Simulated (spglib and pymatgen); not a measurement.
# Er$_{3}$Fe$_{2}$Si$_{3}$ in Cmcm

Space group Cmcm (No. 63); a = 4.105 Å, b = 10.374 Å, c = 13.621 Å, α = 90.00°, β = 90.00°, γ = 90.00°

| atom | site | symmetry | x | y | z |
|---|---|---|---|---|---|
| Er | 4c | m2m | 0.0000 | 0.1337 | 0.7500 |
| Er | 8f | m.. | 0.0000 | 0.5815 | 0.1129 |
| Fe | 8f | m.. | 0.0000 | 0.2864 | 0.0821 |
| Si | 4c | m2m | 0.0000 | 0.1717 | 0.2500 |
| Si | 8f | m.. | 0.0000 | 0.1175 | 0.5388 |

Task: Do the factor-group analysis of the Γ-point phonons.

Result: Point group mmm, 16 atoms in the primitive cell, 48 modes. Γ = 8Ag + 5B1g + 3B2g + 8B3g + 3Au + 8B1u + 8B2u + 5B3u. Acoustic: B1u + B2u + B3u. IR active: 7B1u + 7B2u + 4B3u. Raman active: 8Ag + 5B1g + 3B2g + 8B3g. Silent: 3Au. (Labels as in phonopy's character tables, standard setting.)

Coordinates from mp-1212880 of the Materials Project (computed, not measured). Worked out with spglib and pymatgen to 0.01 Å.
